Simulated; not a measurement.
# Gate voltage at the highest density: Mo2NOF MXene monolayer

A layer charged from one gate needs a voltage that grows with the carrier density; the slope is e over the total capacitance.

How it was computed: unnamed code, plane waves with PAW datasets (the program's set soft_2), PBE-D3(BJ); isolated slab, charged sheet 4 Å from the outer atoms behind model barriers, atoms held, Fermi-Dirac smearing of 0.02585 eV. The voltage is that of the gate against the layer's Fermi level, from the uncharged case, which has no gap over 0.05 eV.

| run | added electrons (10¹³ per cm²) | gate voltage (V) |
| --- | --- | --- |
| run 1 | −1.00 | −0.63 |
| run 2 | −2.00 | −1.27 |
| run 3 | −4.00 | −2.54 |
| run 4 | −7.00 | −4.45 |
| run 5 | −11.00 | ? |

Q: Estimate the withheld value from the rows shown.

A least-squares line through the 4 rows shown has slope 0.6364 and intercept 0.0049; no row lies more than 0.01 V off it. The capacitance is 1.602/0.6364 = 2.52 µF/cm², against 2.21 µF/cm² for plates 4 Å apart in vacuum; it is the larger, as where the added charge has its centre outside the outer atoms (not examined here). At −11.00 it gives 0.6364 × (−11.00) + 0.0049 = −7.00 V, beyond the rows fitted. Rounding and scatter of the rows alone allow about ±0.012 V there.

The run itself gives −7.02 V: a miss of −0.02 V, or 0.3 % of the value. The capacitance falls a little towards the highest density.

**Limits.** The gates are model sheets, not atoms, and low densities sample few k-points.

Measured cost of this study's runs, whether or not they are used above (PBE-D3(BJ), Mo2NOF, 5 atoms, cutoff 420 eV), all on 4 threads of Arm Neoverse V1, shared host:

| run | charge | k-mesh | wall time |
| --- | --- | --- | --- |
| cell relaxation | 0 | 12×12×1 | 73 s |
| SCF, bands and DOS | 0 | 54×54×1 | 96 s |
| SCF and bands | +0.006716 | 54×54×1 | 1.9 min |
| SCF and bands | +0.013432 | 54×54×1 | 1.9 min |
| SCF and bands | +0.026864 | 54×54×1 | 1.9 min |
| SCF and bands | +0.047012 | 54×54×1 | 1.9 min |
| SCF and bands | +0.073877 | 54×54×1 | 2 min |
| SCF, bands and DOS | -0.013432 | 54×54×1 | 2 min |
| SCF, bands and DOS | -0.040296 | 54×54×1 | 2.2 min |
